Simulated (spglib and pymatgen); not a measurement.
SiO₂ structure problem

```cif
data_O36Si18
_chemical_formula_sum 'Si18 O36'
_space_group_name_H-M_alt 'R-3 :H'
_space_group_IT_number 148
_space_group_name_Hall '-R 3'
_cell_length_a 12.49179
_cell_length_b 12.49179
_cell_length_c 7.11255
_cell_angle_alpha 90.000
_cell_angle_beta 90.000
_cell_angle_gamma 120.000
loop_
_atom_site_label
_atom_site_type_symbol
_atom_site_symmetry_multiplicity
_atom_site_Wyckoff_symbol
_atom_site_fract_x
_atom_site_fract_y
_atom_site_fract_z
_atom_site_occupancy
Si1 Si 18 f 0.23263 0.25201 0.03763 1
O1 O 18 f 0.37295 0.06014 0.09011 1
O2 O 18 f 0.09428 0.22809 0.06230 1
```

**Question.** Which lines does a powder of this crystal give with neutron radiation (λ = 1.5401 Å)?

**Answer.** Simulated powder pattern, neutron, λ = 1.5401 Å (kinematic, ideal powder, no thermal factors, coherent scattering alone; the 30 strongest lines at most, above 1 %, up to 2θ = 90°):

```tsv
2θ (°)	I/Imax (%)	hkl
14.16	90	(1 1 -2 0)
14.89	100	(1 0 -1 1)
25.09	96	(3 -1 -2 1)+(2 1 -3 1)
26.35	14	(0 1 -1 2)
32.35	15	(4 -3 -1 1)+(1 3 -4 1)
38.37	29	(5 -2 -3 1)+(3 2 -5 1)
39.24	21	(4 -1 -3 2)+(3 1 -4 2)
40.66	18	(1 1 -2 3)+(2 -1 -1 3)
43.41	14	(3 3 -6 0)
44.46	20	(5 -3 -2 2)+(2 3 -5 2)
45.75	32	(3 0 -3 3)+(0 3 -3 3)
46.15	29	(2 4 -6 1)+(6 -4 -2 1)
48.52	17	(6 -1 -5 1)+(5 1 -6 1)
56.36	18	(3 -1 -2 4)+(2 1 -3 4)
60.45	21	(1 3 -4 4)+(4 -3 -1 4)
61.93	27	(7 -1 -6 2)+(6 1 -7 2)
63.28	16	(6 2 -8 1)+(8 -2 -6 1)
65.81	22	(0 7 -7 2)+(5 3 -8 2)
66.81	16	(7 -5 -2 3)+(5 2 -7 3)
69.94	14	(1 2 -3 5)+(3 -2 -1 5)
76.30	45	(8 1 -9 1)+(9 -1 -8 1)
77.21	21	(2 3 -5 5)+(5 -3 -2 5)
77.80	15	(7 1 -8 3)+(8 -1 -7 3)
79.10	22	(7 -6 -1 4)+(1 6 -7 4)
80.42	23	(9 -8 -1 2)+(1 8 -9 2)
81.34	31	(6 3 -9 3)+(9 -3 -6 3)
81.44	19	(8 2 -10 0)+(2 8 -10 0)
84.27	28	(6 -5 -1 5)+(1 5 -6 5)
86.70	17	(4 7 -11 0)+(7 4 -11 0)
89.61	19	(5 4 -9 4)+(9 -4 -5 4)
```

Coordinates from mp-559550 of the Materials Project (computed, not measured). Analysis: spglib and pymatgen, 0.01 Å.
